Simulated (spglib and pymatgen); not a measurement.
The cell below is in an arbitrary setting: basis, origin, orientation and order of atoms are not standard.

```cif
data_Nd2S6Yb2
_chemical_formula_sum 'Nd2 S6 Yb2'
_space_group_name_H-M_alt 'P 1'
_space_group_IT_number 1
_cell_length_a 11.44774
_cell_length_b 7.19596
_cell_length_c 3.97637
_cell_angle_alpha 73.961
_cell_angle_beta 100.002
_cell_angle_gamma 57.817
loop_
_space_group_symop_operation_xyz
  'x, y, z'
loop_
_atom_site_label
_atom_site_type_symbol
_atom_site_fract_x
_atom_site_fract_y
_atom_site_fract_z
_atom_site_occupancy
Nd1 Nd 0.57943 0.26509 0.42038 1
Nd2 Nd 0.07943 0.75237 0.42674 1
S1 S 0.57943 0.54329 0.78128 1
S2 S 0.41491 0.20215 0.86959 1
S3 S 0.07943 0.47417 0.06584 1
S4 S 0.91491 0.14435 0.64849 1
S5 S 0.24395 0.81531 0.97753 1
S6 S 0.74395 0.87311 0.19863 1
Yb1 Yb 0.82943 0.50873 0.92356 1
Yb2 Yb 0.32943 0.00873 0.42356 1
```

**Question.** What is the symmetry of this crystal? Give space group, standard cell and sites.

**Answer.** Orthorhombic, point group mmm, Pearson symbol oS20; the primitive cell holds 10 atoms. Sites, in one of the equivalent choices of origin:

Space group Cmcm (No. 63); a = 3.976 Å, b = 13.832 Å, c = 8.903 Å, α = 90.00°, β = 90.00°, γ = 90.00°

```csv
atom,site,symmetry,x,y,z
Yb,4a,2/m..,0.0000,0.0000,0.0000
Nd,4c,m2m,0.0000,0.7468,0.2500
S,8f,m..,0.0000,0.3605,0.0855
S,4c,m2m,0.0000,0.1077,0.2500
```

Coordinates from mp-560374 of the Materials Project (computed, not measured). By spglib and pymatgen, symprec 0.01 Å.
